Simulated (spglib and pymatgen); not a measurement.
**Cs2PbClF6: one structure**

```cif
data_Cl4Cs8F24Pb4
_chemical_formula_sum 'Cs8 Pb4 Cl4 F24'
_space_group_name_H-M_alt 'Fm-3m'
_space_group_IT_number 225
_space_group_name_Hall '-F 4 2 3'
_cell_length_a 9.94938
_cell_length_b 9.94938
_cell_length_c 9.94938
_cell_angle_alpha 90.000
_cell_angle_beta 90.000
_cell_angle_gamma 90.000
loop_
_atom_site_label
_atom_site_type_symbol
_atom_site_symmetry_multiplicity
_atom_site_Wyckoff_symbol
_atom_site_fract_x
_atom_site_fract_y
_atom_site_fract_z
_atom_site_occupancy
Cs1 Cs 8 c 0.25000 0.25000 0.25000 1
Pb1 Pb 4 b 0.50000 0.50000 0.50000 1
Cl1 Cl 4 a 0.00000 0.00000 0.00000 1
F1 F 24 e 0.00000 0.00000 0.28733 1
```

Problem. Which lines does a powder of this crystal give with Cu Kα1 radiation (λ = 1.54056 Å)?

Solution. Simulated powder pattern, Cu Kα1, λ = 1.54056 Å (kinematic, ideal powder, no thermal factors, no anomalous dispersion; the 30 strongest lines at most, above 1 %, up to 2θ = 90°):

```tsv
2θ (°)	d (Å)	I/Imax (%)	hkl
15.41	5.744	35	(111)
25.30	3.518	100	(220)
29.76	3.000	15	(311)
31.11	2.872	3.0	(222)
36.08	2.487	33	(400)
39.45	2.283	4.8	(331)
44.58	2.031	41	(422)
47.44	1.915	9.0	(511)+(333)
51.95	1.759	21	(440)
54.52	1.682	8.3	(531)
58.63	1.573	22	(620)
61.02	1.517	2.2	(533)
64.88	1.436	6.7	(444)
67.13	1.393	5.0	(551)+(711)
70.81	1.330	24	(642)
72.98	1.295	3.9	(553)+(731)
76.54	1.244	3.1	(800)
82.13	1.173	11	(822)+(660)
84.21	1.149	2.9	(751)+(555)
87.65	1.112	8.6	(840)
89.71	1.092	2.9	(753)+(911)
```

Structure: Materials Project mp-989549, relaxed with DFT. Worked out with spglib and pymatgen to 0.01 Å.
